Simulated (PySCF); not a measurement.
Gas-phase reaction: 2 SnH₃Cl + SnCl₄ + 2 O₃ ⇌ 3 SnCl₂ + 3 H₂O₂

Method: PySCF energies (xtb for GFN2) plus ideal-gas RRHO corrections (1 bar). S°(298 K) at PBE0/def2-TZVP differs from the NASA 1993 table for H₂O₂ (-8 J/mol/K); whether the harmonic model or the table's entry is off was not settled. † marks an energy on the PBE0/def2-TZVP geometry and frequencies; other levels use their own. CCSD(T) freezes the core. All species are closed-shell singlets. Sn: scalar-relativistic def2 core potential, no spin-orbit coupling. No R ln 2 is added for the mirror-image form of H₂O₂. SnH₃Cl: computed as isolated molecules; such fragments, hydroxides, amides, oligomers or adducts are transient or little studied in the gas. CCSD(T) isn't extrapolated to the basis-set limit; its ΔH°(298 K) is -719.0 kJ in def2-SVP and -780.2 kJ in def2-TZVPP. The harmonic model lacks anharmonicity and excited electronic states, which grow with temperature; levels with a mode under 35 cm⁻¹ are left out. Strong static correlation: O₃. Internal rotation in H₂O₂ is treated as a harmonic vibration of one conformer, which makes the entropy rough. Soft modes under 120 cm⁻¹ make the harmonic entropy rough for SnCl₄, SnCl₂. Warning, large T1 diagnostic: O₃ (CCSD(T)/def2-TZVPP†). Warning, point group unlike the PBE0 one: H₂O₂ (GFN2-xTB).

ΔH° and ΔS° at 298 K: BLYP/def2-TZVP† -819 kJ, 203 J/K; CCSD(T)/def2-TZVPP† -780 kJ, 203 J/K; GFN2-xTB -1315 kJ, 198 J/K; HF/def2-TZVP† -1049 kJ, 203 J/K; M06-2X/def2-TZVP† -905 kJ, 203 J/K.

With the heat capacities included, give log10 K (1 bar) at 500, 800, 1200, 1400, 1800 K from BLYP/def2-TZVP†, CCSD(T)/def2-TZVPP†, GFN2-xTB, HF/def2-TZVP†, M06-2X/def2-TZVP†.


| T (K) | BLYP/def2-TZVP† | CCSD(T)/def2-TZVPP† | GFN2-xTB | HF/def2-TZVP† | M06-2X/def2-TZVP† |
|---|---|---|---|---|---|
| 500 | 96.1 | 92.0 | 147.6 | 120.1 | 105.1 |
| 800 | 63.7 | 61.2 | 95.8 | 78.7 | 69.4 |
| 1200 | 45.5 | 43.8 | 66.7 | 55.5 | 49.2 |
| 1400 | 40.2 | 38.7 | 58.3 | 48.8 | 43.4 |
| 1800 | 33.0 | 31.9 | 47.0 | 39.7 | 35.5 |
